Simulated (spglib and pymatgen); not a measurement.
**KPrTe2: a form to analyse**

Consider the following.

```cif
data_KPrTe2
_chemical_formula_sum 'K1 Pr1 Te2'
_space_group_name_H-M_alt 'P 1'
_space_group_IT_number 1
_cell_length_a 8.61575
_cell_length_b 8.61575
_cell_length_c 8.61575
_cell_angle_alpha 31.334
_cell_angle_beta 31.334
_cell_angle_gamma 31.334
loop_
_space_group_symop_operation_xyz
  'x, y, z'
loop_
_atom_site_label
_atom_site_type_symbol
_atom_site_fract_x
_atom_site_fract_y
_atom_site_fract_z
_atom_site_occupancy
K1 K 0.50000 0.50000 0.50000 1
Pr1 Pr 0.00000 0.00000 0.00000 1
Te1 Te 0.26087 0.26087 0.26087 1
Te2 Te 0.73913 0.73913 0.73913 1
```

Problem. Find the space group, the conventional cell and the occupied Wyckoff positions.

Solution. Trigonal, point group -3m, Pearson symbol hR4; the primitive cell holds 4 atoms. Sites, in one of the equivalent choices of origin:

Space group R-3m, hexagonal axes (No. 166); a = b = 4.6533 Å, c = 24.5585 Å, α = β = 90.00°, γ = 120.00°

```csv
atom,site,symmetry,x,y,z
K,3b,-3m,0.0000,0.0000,0.5000
Pr,3a,-3m,0.0000,0.0000,0.0000
Te,6c,3m,0.0000,0.0000,0.2609
```

Structure: Materials Project mp-5273, relaxed with DFT. Analysis: spglib and pymatgen, 0.01 Å.
